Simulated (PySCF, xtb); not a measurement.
Zn(F)(NH2) (FH₂NZn), SMILES [NH2][Zn][F].

GFN2-xTB run with xtb at its own geometry gives an orbital gap of 3.48 eV and a dipole moment of 4.49 D.

Geometry: PBE-D3(BJ)/def2-TZVP. The values are those of a single conformer.

**Question.** What does PySCF with PBE0/def2-TZVPD give? (An estimate is asked for; the answer gives what the named calculation found.)

**Answer.** gap 6.48 eV (levels -7.68 and -1.20 eV), dipole 2.66 D.
